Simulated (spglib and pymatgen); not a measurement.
Space group Pa-3 (No. 205); a = b = c = 6.353 Å, α = β = γ = 90.00°

| atom | site | symmetry | x | y | z |
|---|---|---|---|---|---|
| Cd | 4a | .-3. | 0.0000 | 0.0000 | 0.0000 |
| S | 8c | .3. | 0.4058 | 0.4058 | 0.4058 |

Question: Generate every atomic position in the conventional cell.

Answer: 12 atoms, in fractional coordinates:

| atom | x | y | z |
|---|---|---|---|
| Cd | 0.0000 | 0.0000 | 0.0000 |
| Cd | 0.0000 | 0.5000 | 0.5000 |
| Cd | 0.5000 | 0.0000 | 0.5000 |
| Cd | 0.5000 | 0.5000 | 0.0000 |
| S | 0.0942 | 0.5942 | 0.9058 |
| S | 0.0942 | 0.9058 | 0.4058 |
| S | 0.4058 | 0.0942 | 0.9058 |
| S | 0.4058 | 0.4058 | 0.4058 |
| S | 0.5942 | 0.5942 | 0.5942 |
| S | 0.5942 | 0.9058 | 0.0942 |
| S | 0.9058 | 0.0942 | 0.5942 |
| S | 0.9058 | 0.4058 | 0.0942 |

Coordinates from mp-1095440 of the Materials Project (computed, not measured). Worked out with spglib and pymatgen to 0.01 Å.
